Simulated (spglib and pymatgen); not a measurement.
## NdAgAs₂: a form to analyse

```cif
data_Ag2As4Nd2
_chemical_formula_sum 'Nd2 Ag2 As4'
_space_group_name_H-M_alt 'P4/nmm :1'
_space_group_IT_number 129
_space_group_name_Hall 'P 4ab 2ab -1ab'
_cell_length_a 4.03100
_cell_length_b 4.03100
_cell_length_c 10.70430
_cell_angle_alpha 90.000
_cell_angle_beta 90.000
_cell_angle_gamma 90.000
loop_
_space_group_symop_operation_xyz
  'x, y, z'
  '-y+1/2, x+1/2, z'
  '-x, -y, z'
  'y+1/2, -x+1/2, z'
  'x+1/2, -y+1/2, -z'
  '-y, -x, -z'
  '-x+1/2, y+1/2, -z'
  'y, x, -z'
  '-x+1/2, -y+1/2, -z'
  'y, -x, -z'
  'x+1/2, y+1/2, -z'
  '-y, x, -z'
  '-x, y, z'
  'y+1/2, x+1/2, z'
  'x, -y, z'
  '-y+1/2, -x+1/2, z'
loop_
_atom_site_label
_atom_site_type_symbol
_atom_site_symmetry_multiplicity
_atom_site_Wyckoff_symbol
_atom_site_fract_x
_atom_site_fract_y
_atom_site_fract_z
_atom_site_occupancy
Nd1 Nd 2 c 0.00000 0.50000 0.27240 1
Ag1 Ag 2 a 0.00000 0.00000 0.00000 1
As1 As 2 c 0.50000 0.00000 0.17557 1
As2 As 2 b 0.50000 0.50000 0.50000 1
```

Question: List the strongest reflections for Cu Kα radiation (λ = 1.54184 Å).

Answer: Simulated powder pattern, Cu Kα, λ = 1.54184 Å (kinematic, ideal powder, no thermal factors, no anomalous dispersion; the 30 strongest lines at most, above 1 %, up to 2θ = 90°):

```json
[
 {"2θ (°)": "8.26", "d (Å)": "10.704", "I/Imax (%)": "13", "hkl": "(001)"},
 {"2θ (°)": "23.58", "d (Å)": "3.772", "I/Imax (%)": "11", "hkl": "(101)"},
 {"2θ (°)": "27.70", "d (Å)": "3.220", "I/Imax (%)": "15", "hkl": "(102)"},
 {"2θ (°)": "33.49", "d (Å)": "2.676", "I/Imax (%)": "18", "hkl": "(004)"},
 {"2θ (°)": "33.54", "d (Å)": "2.672", "I/Imax (%)": "12", "hkl": "(103)"},
 {"2θ (°)": "35.69", "d (Å)": "2.516", "I/Imax (%)": "100", "hkl": "(112)"},
 {"2θ (°)": "40.46", "d (Å)": "2.229", "I/Imax (%)": "11", "hkl": "(104)"},
 {"2θ (°)": "44.98", "d (Å)": "2.015", "I/Imax (%)": "31", "hkl": "(200)"},
 {"2θ (°)": "46.55", "d (Å)": "1.951", "I/Imax (%)": "2.7", "hkl": "(114)"},
 {"2θ (°)": "48.13", "d (Å)": "1.891", "I/Imax (%)": "8.1", "hkl": "(105)"},
 {"2θ (°)": "51.20", "d (Å)": "1.784", "I/Imax (%)": "1.7", "hkl": "(006)"},
 {"2θ (°)": "51.40", "d (Å)": "1.778", "I/Imax (%)": "2.7", "hkl": "(211)"},
 {"2θ (°)": "53.65", "d (Å)": "1.708", "I/Imax (%)": "4.6", "hkl": "(212)"},
 {"2θ (°)": "56.40", "d (Å)": "1.631", "I/Imax (%)": "3.3", "hkl": "(106)"},
 {"2θ (°)": "57.22", "d (Å)": "1.610", "I/Imax (%)": "15", "hkl": "(204)"},
 {"2θ (°)": "57.26", "d (Å)": "1.609", "I/Imax (%)": "5.0", "hkl": "(213)"},
 {"2θ (°)": "61.30", "d (Å)": "1.512", "I/Imax (%)": "6.4", "hkl": "(116)"},
 {"2θ (°)": "62.08", "d (Å)": "1.495", "I/Imax (%)": "6.4", "hkl": "(214)"},
 {"2θ (°)": "65.26", "d (Å)": "1.430", "I/Imax (%)": "2.9", "hkl": "(107)"},
 {"2θ (°)": "65.49", "d (Å)": "1.425", "I/Imax (%)": "9.9", "hkl": "(220)"},
 {"2θ (°)": "67.98", "d (Å)": "1.379", "I/Imax (%)": "5.7", "hkl": "(215)"},
 {"2θ (°)": "70.49", "d (Å)": "1.336", "I/Imax (%)": "2.6", "hkl": "(206)"},
 {"2θ (°)": "74.88", "d (Å)": "1.268", "I/Imax (%)": "2.9", "hkl": "(216)"},
 {"2θ (°)": "75.59", "d (Å)": "1.258", "I/Imax (%)": "6.4", "hkl": "(224)"},
 {"2θ (°)": "76.88", "d (Å)": "1.240", "I/Imax (%)": "21", "hkl": "(312)"},
 {"2θ (°)": "78.52", "d (Å)": "1.218", "I/Imax (%)": "1.9", "hkl": "(207)"},
 {"2θ (°)": "79.06", "d (Å)": "1.211", "I/Imax (%)": "2.4", "hkl": "(118)"},
 {"2θ (°)": "82.77", "d (Å)": "1.166", "I/Imax (%)": "3.0", "hkl": "(217)"},
 {"2θ (°)": "87.51", "d (Å)": "1.115", "I/Imax (%)": "1.9", "hkl": "(208)"},
 {"2θ (°)": "89.23", "d (Å)": "1.098", "I/Imax (%)": "3.0", "hkl": "(119)"}
]
```

Structure: Materials Project mp-10816, relaxed with DFT. Worked out with spglib and pymatgen to 0.01 Å.
